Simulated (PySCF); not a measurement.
Gas-phase reaction: AlH + C4H8 (cis-2-butene) = AlH(CH3)2 + C2H2 (acetylene)

Computed with PySCF and rigid-rotor harmonic-oscillator thermochemistry at 1 bar. S°(298 K) at PBE0/def2-TZVP differs from the NASA 1993 table for C4H8 (cis-2-butene) (-6 J/mol/K); whether the harmonic model or the table's entry is off was not settled. † marks an energy on the PBE0/def2-TZVP geometry and frequencies; other levels use their own. All species are closed-shell singlets. B3LYP is the form with VWN-RPA correlation. Methyl groups turn as free rotors in AlH(CH3)2. AlH(CH3)2: computed as isolated molecules; such fragments, hydroxides, amides, oligomers or adducts are transient or little studied in the gas. The harmonic model lacks anharmonicity and excited electronic states, which grow with temperature; levels with a mode under 35 cm⁻¹ are left out. Internal rotation in C4H8 (cis-2-butene) is treated as a harmonic vibration of one conformer, which makes the entropy rough.

```csv
level,"ΔE electronic, kJ","ΔH°(298 K), kJ","ΔS°(298 K), J/K","ΔG°(2500 K), kJ"
B3LYP/def2-TZVP†,15,-4,28,-96
HF/def2-TZVP†,20,1,28,-91
PBE/def2-SVP,46,29,29,-63
PBE0/def2-SVP†,51,31,28,-60
LDA/def2-TZVP†,50,31,28,-61
```
ΔH° is lowest at B3LYP/def2-TZVP† and highest at PBE0/def2-SVP†. No reference value is set beside these.
